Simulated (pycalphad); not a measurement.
## Freezing of Al-Zn alloys with rising Zn

CALPHAD calculation (pycalphad, COST 507 light-alloy database (1999)), 1 atm. The database dates from 1999; later assessments differ in places, in temperatures and in the compounds included. Phase fractions are per mole of atoms.

Scheil-Gulliver runs (no diffusion in the solid, steps of 2 K) beside full equilibrium.

```json
[
 {"alloy": "Al-39.22Zn (at.%)", "liquidus (K)": "814", "Scheil, half solid (K)": "763", "Scheil, 80 % solid (K)": "657", "Scheil, invariant end (K)": "654", "liquid left at that end": "0.20", "equilibrium solidus (K)": "719"},
 {"alloy": "Al-52.3Zn (at.%)", "liquidus (K)": "…", "Scheil, half solid (K)": "…", "Scheil, 80 % solid (K)": "at the invariant end", "Scheil, invariant end (K)": "654", "liquid left at that end": "…", "equilibrium solidus (K)": "…"},
 {"alloy": "Al-78.45Zn (at.%)", "liquidus (K)": "701", "Scheil, half solid (K)": "at the invariant end", "Scheil, 80 % solid (K)": "at the invariant end", "Scheil, invariant end (K)": "654", "liquid left at that end": "0.66", "equilibrium solidus (K)": "654"}
]
```

**Question.** What belongs in the gaps?

**Answer.** 
- Al-52.3Zn (at.%), liquidus (K): 782
- Al-52.3Zn (at.%), Scheil, half solid (K): 708
- Al-52.3Zn (at.%), liquid left at that end: 0.31
- Al-52.3Zn (at.%), equilibrium solidus (K): 696
